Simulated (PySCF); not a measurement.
Gas-phase reaction: S + H₂S = 2 SH

Energies from PySCF (xtb for GFN2), thermal terms from the rigid-rotor harmonic-oscillator model, ideal gas at 1 bar. Table values come from the NASA 1993 polynomials. † marks an energy on the PBE0/def2-TZVP geometry and frequencies; other levels use their own. CCSD(T) freezes the core. Open shells (unrestricted): S (multiplicity 3, electronic degeneracy 9), SH (multiplicity 2, electronic degeneracy 4); the rest are closed-shell singlets. GFN2 has no spin-polarisation term. Spin-orbit splitting is ignored; it lowers the true energy and changes the entropy of S, SH. CCSD(T) isn't extrapolated to the basis-set limit; its ΔH°(298 K) is 36.2 kJ in def2-SVP and 31.7 kJ in def2-TZVPP. The harmonic model lacks anharmonicity and excited electronic states, which grow with temperature; levels with a mode under 35 cm⁻¹ are left out. The table's entry may be an old estimate for SH (not checked at source).

ΔH° and ΔS° at 298 K: table 22 kJ, 18 J/K; CCSD(T)/def2-SVP† 36 kJ, 20 J/K; CCSD(T)/def2-TZVPP† 32 kJ, 20 J/K; GFN2-xTB -14 kJ, 20 J/K.

### Question
With the heat capacities included, give log10 K at 500, 1000, 1200, 1400, 1600 K for each.

### Answer
```tsv
T (K)	table	CCSD(T)/def2-SVP†	CCSD(T)/def2-TZVPP†	GFN2-xTB
500	-1.4	-2.7	-2.3	2.5
1000	-0.1	-0.8	-0.6	1.8
1200	0.1	-0.5	-0.3	1.7
1400	0.2	-0.3	-0.1	1.6
1600	0.3	-0.1	0.0	1.5
```
Ten kJ in ΔG° is worth 1.04 decades in K at 500 K and 0.33 at 1600 K. Holding ΔH° and ΔS° at their 298 K values would give 0.2 (table), -0.1 (CCSD(T)/def2-SVP†), 0.0 (CCSD(T)/def2-TZVPP†) at 1600 K.
